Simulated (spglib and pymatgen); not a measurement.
Space group P4/mmm (No. 123); a = b = 4.0735 Å, c = 6.1536 Å, α = β = γ = 90.00°

| atom | site | symmetry | x | y | z |
|---|---|---|---|---|---|
| K | 1a | 4/mmm | 0.0000 | 0.0000 | 0.0000 |
| La | 1d | 4/mmm | 0.5000 | 0.5000 | 0.5000 |
| F | 4i | 2mm. | 0.0000 | 0.5000 | 0.2836 |

**Question.** Do the factor-group analysis of the Γ-point phonons.

**Answer.** Point group 4/mmm, 6 atoms in the primitive cell, 18 modes. Γ = A1g + B1g + 2Eg + 3A2u + B2u + 4Eu. Acoustic: A2u + Eu. IR active: 2A2u + 3Eu. Raman active: A1g + B1g + 2Eg. Silent: B2u. (Labels as in phonopy's character tables, standard setting.)

The structure is the DFT-relaxed one (GGA, GGA+U or r2SCAN) of Materials Project entry mp-1223447. (spglib and pymatgen; tolerance 0.01 Å.)
